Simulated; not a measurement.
Relaxation of [Hf(Cp)2Cl]+ (multiplicity 1). Method: PBE0/def2-SVP with def2 ECPs, unrestricted.

Input for the program:
```yaml
crystal:
  periodic: [false, false, false]
  atoms:
    - { symbol: Hf, position_ang: [0.2986, 0.5955, 0.0317] }
    - { symbol: C, position_ang: [1.5632, -1.2326, 1.0271] }
    - { symbol: C, position_ang: [0.1741, -1.5671, 1.1648] }
    - { symbol: C, position_ang: [-0.4582, -0.5804, 1.9911] }
    - { symbol: C, position_ang: [0.5412, 0.3298, 2.4175] }
    - { symbol: C, position_ang: [1.8033, -0.0869, 1.8585] }
    - { symbol: H, position_ang: [2.3041, -1.8831, 0.6645] }
    - { symbol: H, position_ang: [-0.2577, -2.4829, 0.9042] }
    - { symbol: H, position_ang: [-1.4049, -0.6748, 2.4113] }
    - { symbol: H, position_ang: [0.4517, 1.1168, 3.1468] }
    - { symbol: H, position_ang: [2.7492, 0.3079, 2.0631] }
    - { symbol: C, position_ang: [-1.4923, -0.5232, -1.188] }
    - { symbol: C, position_ang: [-0.3037, -0.6774, -1.937] }
    - { symbol: C, position_ang: [0.0766, 0.6098, -2.36] }
    - { symbol: C, position_ang: [-0.8412, 1.5731, -1.8567] }
    - { symbol: C, position_ang: [-1.7736, 0.8214, -1.1132] }
    - { symbol: H, position_ang: [-2.1497, -1.3519, -0.9072] }
    - { symbol: H, position_ang: [0.0821, -1.5864, -2.4167] }
    - { symbol: H, position_ang: [0.8687, 0.888, -3.1031] }
    - { symbol: H, position_ang: [-0.8696, 2.6592, -2.1116] }
    - { symbol: H, position_ang: [-2.7547, 1.1774, -0.7539] }
    - { symbol: Cl, position_ang: [1.3928, 2.5677, 0.0669] }
basis:
  gaussian: { orbitals: def2-SVP }
hamiltonian:
  xc: pbe0
total_charge: 1
magnetization:
  spin_polarized: true
  initial_magnetization: 0
relax:
  f_tol: 0.004
  max_steps: 150
  escape_saddle: false
```

Output:

```
[...]
mean field: 3.53 GiB planned
mean field evaluation 96: about -24331.2267 eV, gradient 1.0e-5 eV
mean field -24331.22667320 eV, -894.1560879421 hartree, gradient 1.0e-5 eV, S^2 0.000000; 0 other end points of the search recorded, 0 dependent functions left out
the calculation of the forces begins
reference -24331.22673191 eV, -894.1560900999 hartree; 49, 49 occupied and 191, 191 virtual orbitals, 2722 factors
relax step  12: F+E_penalty+E_count = -24331.22667320 eV  Δ(F+E_penalty+E_count) = -3.302e-5 eV  max|allowed force component| = 8.935e-3 eV/Å  Δτ_max = 0.0157 Å  (38 SCF iters, accepted)
these checks for a lower state are left out or cut short: starts, cluster_reference, orbital_swaps, neighbouring_geometries, increment
integrals: 0.57 GiB planned
2722 factors; integrals over basis functions are off by at most 3.2e-4 eV
mean field: 3.53 GiB planned
mean field -24331.22669014 eV, -894.1560885650 hartree, gradient 1.6e-5 eV, S^2 0.000000; 0 other end points of the search recorded, 0 dependent functions left out
the calculation of the forces begins
reference -24331.22674886 eV, -894.1560907226 hartree; 49, 49 occupied and 191, 191 virtual orbitals, 2722 factors
relax step  13: F+E_penalty+E_count = -24331.22669014 eV  Δ(F+E_penalty+E_count) = -1.695e-5 eV  max|allowed force component| = 3.437e-3 eV/Å  Δτ_max = 0.0020 Å  (30 SCF iters, accepted)
these checks for a lower state are left out or cut short: starts, cluster_reference, orbital_swaps, neighbouring_geometries, increment
integrals: 0.57 GiB planned
2722 factors; integrals over basis functions are off by at most 3.2e-4 eV
mean field: 3.53 GiB planned
mean field -24331.22670605 eV, -894.1560891494 hartree, gradient 9.8e-6 eV, S^2 0.000000; 0 other end points of the search recorded, 0 dependent functions left out
the calculation of the forces begins
reference -24331.22676475 eV, -894.1560913068 hartree; 49, 49 occupied and 191, 191 virtual orbitals, 2722 factors
relax step  14: F+E_penalty+E_count = -24331.22670605 eV  Δ(F+E_penalty+E_count) = -1.590e-5 eV  max|allowed force component| = 3.799e-3 eV/Å  Δτ_max = 0.0142 Å  (37 SCF iters, accepted)
these checks for a lower state are left out or cut short: starts, cluster_reference, orbital_swaps, neighbouring_geometries, increment
integrals: 0.57 GiB planned
2722 factors; integrals over basis functions are off by at most 3.2e-4 eV
mean field: 3.53 GiB planned
mean field -24331.22670253 eV, -894.1560890204 hartree, gradient 1.2e-5 eV, S^2 0.000000; 0 other end points of the search recorded, 0 dependent functions left out
the calculation of the forces begins
reference -24331.22676125 eV, -894.1560911783 hartree; 49, 49 occupied and 191, 191 virtual orbitals, 2722 factors
relax step  15: F+E_penalty+E_count = -24331.22670253 eV  Δ(F+E_penalty+E_count) = +3.512e-6 eV  max|allowed force component| = 9.320e-3 eV/Å  Δτ_max = 0.0238 Å  (38 SCF iters, rejected (line search))
these checks for a lower state are left out or cut short: starts, cluster_reference, orbital_swaps, neighbouring_geometries, increment
integrals: 0.57 GiB planned
2722 factors; integrals over basis functions are off by at most 3.2e-4 eV
mean field: 3.53 GiB planned
mean field -24331.22671860 eV, -894.1560896107 hartree, gradient 1.5e-5 eV, S^2 0.000000; 0 other end points of the search recorded, 0 dependent functions left out
the calculation of the forces begins
reference -24331.22677730 eV, -894.1560917681 hartree; 49, 49 occupied and 191, 191 virtual orbitals, 2722 factors
relax step  16: F+E_penalty+E_count = -24331.22671860 eV  Δ(F+E_penalty+E_count) = -1.255e-5 eV  max|allowed force component| = 4.187e-3 eV/Å  Δτ_max = 0.0117 Å  (31 SCF iters, accepted)
these checks for a lower state are left out or cut short: starts, cluster_reference, orbital_swaps, neighbouring_geometries, increment
integrals: 0.57 GiB planned
2722 factors; integrals over basis functions are off by at most 3.2e-4 eV
mean field: 3.53 GiB planned
mean field evaluation 128: about -24331.2267 eV, gradient 1.4e-5 eV
mean field -24331.22673281 eV, -894.1560901328 hartree, gradient 1.3e-5 eV, S^2 0.000000; 0 other end points of the search recorded, 0 dependent functions left out
the calculation of the forces begins
reference -24331.22679151 eV, -894.1560922903 hartree; 49, 49 occupied and 191, 191 virtual orbitals, 2722 factors
relax step  17: F+E_penalty+E_count = -24331.22673281 eV  Δ(F+E_penalty+E_count) = -1.421e-5 eV  max|allowed force component| = 4.924e-3 eV/Å  Δτ_max = 0.0284 Å  (37 SCF iters, accepted)
these checks for a lower state are left out or cut short: starts, cluster_reference, orbital_swaps, neighbouring_geometries, increment
integrals: 0.57 GiB planned
2722 factors; integrals over basis functions are off by at most 3.2e-4 eV
mean field: 3.53 GiB planned
mean field -24331.22673104 eV, -894.1560900678 hartree, gradient 9.9e-6 eV, S^2 0.000000; 0 other end points of the search recorded, 0 dependent functions left out
the calculation of the forces begins
reference -24331.22678973 eV, -894.1560922249 hartree; 49, 49 occupied and 191, 191 virtual orbitals, 2722 factors
relax step  18: F+E_penalty+E_count = -24331.22673104 eV  Δ(F+E_penalty+E_count) = +1.769e-6 eV  max|allowed force component| = 4.988e-3 eV/Å  Δτ_max = 0.0156 Å  (38 SCF iters, rejected (line search))
these checks for a lower state are left out or cut short: starts, cluster_reference, orbital_swaps, neighbouring_geometries, increment
integrals: 0.57 GiB planned
2722 factors; integrals over basis functions are off by at most 3.2e-4 eV
mean field: 3.53 GiB planned
mean field -24331.22673703 eV, -894.1560902879 hartree, gradient 2.6e-5 eV, S^2 0.000000; 0 other end points of the search recorded, 0 dependent functions left out
the calculation of the forces begins
reference -24331.22679573 eV, -894.1560924451 hartree; 49, 49 occupied and 191, 191 virtual orbitals, 2722 factors
relax step  19: F+E_penalty+E_count = -24331.22673703 eV  Δ(F+E_penalty+E_count) = -4.219e-6 eV  max|allowed force component| = 3.535e-3 eV/Å  Δτ_max = 0.0074 Å  (31 SCF iters, accepted)
integrals: 0.57 GiB planned
2722 factors; integrals over basis functions are off by at most 3.2e-4 eV
mean field: 3.53 GiB planned
mean field evaluation 160: about -24331.2267 eV, gradient 4.4e-4 eV
mean field -24331.22673703 eV, -894.1560902879 hartree, gradient 2.6e-5 eV, S^2 0.000000; 1 other end points of the search recorded, 0 dependent functions left out
the calculation of the forces begins
reference -24331.22679573 eV, -894.1560924451 hartree; 49, 49 occupied and 191, 191 virtual orbitals, 2722 factors
Total energy: -24331.22679573 eV, -894.1560924451 hartree
Atom 0 at     0.342996     0.558755     0.003065 Å, force    -0.001240     0.001157    -0.003535 eV/Å
Atom 1 at     1.569745    -1.272364     1.128011 Å, force     0.000420    -0.000400     0.000448 eV/Å
Atom 2 at     0.196452    -1.612766     1.208939 Å, force    -0.001128     0.001043     0.000276 eV/Å
Atom 3 at    -0.451627    -0.632012     2.003097 Å, force     0.000868    -0.001706     0.001022 eV/Å
Atom 4 at     0.538845     0.288852     2.454186 Å, force     0.000038     0.000340    -0.000828 eV/Å
Atom 5 at     1.784083    -0.106611     1.916667 Å, force    -0.000700     0.000910     0.001536 eV/Å
Atom 6 at     2.341146    -1.838744     0.601408 Å, force    -0.000715    -0.000187    -0.000028 eV/Å
Atom 7 at    -0.273249    -2.482025     0.749527 Å, force     0.000696    -0.000071    -0.000669 eV/Å
Atom 8 at    -1.506894    -0.628313     2.281861 Å, force     0.000282     0.000298     0.000283 eV/Å
Atom 9 at     0.371220     1.151383     3.102083 Å, force     0.000335     0.000122    -0.000271 eV/Å
Atom 10 at     2.736221     0.401506     2.070322 Å, force     0.000329    -0.000367    -0.000245 eV/Å
Atom 11 at    -1.516463    -0.550413    -1.223570 Å, force     0.000624     0.001043     0.002563 eV/Å
Atom 12 at    -0.344488    -0.669963    -2.013858 Å, force    -0.001649    -0.000990    -0.000569 eV/Å
Atom 13 at     0.024070     0.636782    -2.448782 Å, force     0.000020     0.001799     0.000144 eV/Å
Atom 14 at    -0.898956     1.557729    -1.904975 Å, force     0.000107    -0.000368    -0.001409 eV/Å
Atom 15 at    -1.841324     0.825759    -1.128351 Å, force    -0.000851    -0.001779    -0.000808 eV/Å
Atom 16 at    -2.077283    -1.370206    -0.775554 Å, force     0.000953    -0.000464     0.000068 eV/Å
Atom 17 at     0.142173    -1.603850    -2.300856 Å, force     0.000222     0.000744    -0.000392 eV/Å
Atom 18 at     0.870683     0.889147    -3.090170 Å, force     0.000013    -0.000517     0.000545 eV/Å
Atom 19 at    -0.881362     2.638487    -2.046558 Å, force    -0.000140    -0.000382     0.000326 eV/Å
Atom 20 at    -2.700009     1.246941    -0.600707 Å, force     0.000518     0.000527    -0.000522 eV/Å
Atom 21 at     1.574018     2.571825     0.014316 Å, force     0.000998    -0.000752     0.002066 eV/Å
Dipole moment:    -0.371536    -0.607973    -0.003550 e Å
```

Vibrations at the relaxed geometry, end of the output:

```
Atom 16 at    -2.077283    -1.370206    -0.775554 Å, force     0.000907    -0.000429    -0.000058 eV/Å
Atom 17 at     0.142173    -1.603850    -2.300857 Å, force     0.000204     0.000710    -0.000446 eV/Å
Atom 18 at     0.870683     0.889147    -3.090170 Å, force     0.000020    -0.000534     0.000470 eV/Å
Atom 19 at    -0.881362     2.638487    -2.046558 Å, force    -0.000158    -0.000389     0.000356 eV/Å
Atom 20 at    -2.700009     1.246941    -0.600707 Å, force     0.000523     0.000533    -0.000536 eV/Å
Atom 21 at     1.574018     2.571825     0.014316 Å, force     0.000962    -0.000839     0.002077 eV/Å
Dipole moment:    -0.371537    -0.607974    -0.003550 e Å
Vibrations: 14.04 34.94 41.73 127.77 134.49 275.94 286.18 289.02 293.31 314.42 330.86 375.48 602.13 606.11 608.39 612.24 846.48 847.70 848.87 849.88 851.13 854.37 861.76 866.32 874.50 874.82 948.50 951.35 955.91 958.68 1033.27 1034.53 1039.50 1040.68 1079.07 1080.00 1082.42 1082.70 1161.66 1164.15 1275.99 1277.36 1432.38 1433.05 1440.77 1441.84 1477.55 1479.50 1485.22 1488.57 3241.43 3241.96 3245.69 3245.85 3256.23 3256.37 3271.14 3272.85 3275.24 3277.21 cm⁻¹, zero-point energy 4.646399 eV
```

Outcome: the intended bonds are there; very flat minimum (lowest mode 14 cm⁻¹; its symmetry is not resolved). Spin–orbit coupling is left out, which matters for heavy atoms. No other multiplicity that converged ends lower. <S²> = 0.00. Bonds are judged by distance (1.2 times the sum of covalent radii, 1.32 for bridging hydrogen, 1.5 where pieces are held stiffly; atoms across a flat four-ring of two O, N, S or halogen bridges, and doubly bridged s-block atoms, are not joined).
